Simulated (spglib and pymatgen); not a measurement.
The cell below is in an arbitrary setting: basis, origin, orientation and order of atoms are not standard.

```cif
data_KMo2O14P4
_chemical_formula_sum 'K1 Mo2 O14 P4'
_space_group_name_H-M_alt 'P 1'
_space_group_IT_number 1
_cell_length_a 4.99851
_cell_length_b 9.45467
_cell_length_c 7.39491
_cell_angle_alpha 81.769
_cell_angle_beta 74.661
_cell_angle_gamma 61.209
loop_
_space_group_symop_operation_xyz
  'x, y, z'
loop_
_atom_site_label
_atom_site_type_symbol
_atom_site_fract_x
_atom_site_fract_y
_atom_site_fract_z
_atom_site_occupancy
K1 K 0.87845 0.64787 0.58734 1
Mo1 Mo 0.37845 0.14787 0.58734 1
Mo2 Mo 0.37845 0.64787 0.08734 1
O1 O 0.92745 0.74737 0.23494 1
O2 O 0.07145 0.07417 0.78714 1
O3 O 0.03995 0.29337 0.13674 1
O4 O 0.41665 0.84207 0.13634 1
O5 O 0.99245 0.34287 0.47954 1
O6 O 0.76445 0.95287 0.69514 1
O7 O 0.44265 0.99097 0.37964 1
O8 O 0.71695 0.00237 0.03794 1
O9 O 0.34025 0.45367 0.03834 1
O10 O 0.68545 0.22157 0.38754 1
O11 O 0.82945 0.54837 0.93974 1
O12 O 0.20765 0.77417 0.84894 1
O13 O 0.54925 0.52157 0.32574 1
O14 O 0.31425 0.30477 0.79504 1
P1 P 0.61795 0.89677 0.20264 1
P2 P 0.13895 0.39897 0.97204 1
P3 P 0.95305 0.95107 0.82864 1
P4 P 0.80385 0.34467 0.34604 1
```

Problem. What is the symmetry of this crystal? Give space group, standard cell and sites.

Solution. Triclinic, point group -1, Pearson symbol aP21; the primitive cell holds 21 atoms. Sites, in one of the equivalent choices of origin:

Space group P-1 (No. 2); a = 4.999 Å, b = 7.395 Å, c = 8.298 Å, α = 90.22°, β = 93.07°, γ = 105.34°

| atom | site | symmetry | x | y | z |
|---|---|---|---|---|---|
| K | 1c | -1 | 0.0000 | 0.5000 | 0.0000 |
| Mo | 1g | -1 | 0.0000 | 0.5000 | 0.5000 |
| Mo | 1d | -1 | 0.5000 | 0.0000 | 0.0000 |
| P | 2i | 1 | 0.3778 | 0.2587 | 0.3032 |
| P | 2i | 1 | 0.0116 | 0.1153 | 0.7511 |
| O | 2i | 1 | 0.2676 | 0.0490 | 0.8058 |
| O | 2i | 1 | 0.1485 | 0.8524 | 0.0995 |
| O | 2i | 1 | 0.1930 | 0.0494 | 0.3545 |
| O | 2i | 1 | 0.1910 | 0.3922 | 0.3050 |
| O | 2i | 1 | 0.6193 | 0.3002 | 0.4263 |
| O | 2i | 1 | 0.0927 | 0.2923 | 0.6569 |
| O | 2i | 1 | 0.4555 | 0.2384 | 0.1263 |

The structure is the DFT-relaxed one (GGA, GGA+U or r2SCAN) of Materials Project entry mp-1211413. Analysis: spglib and pymatgen, 0.01 Å.
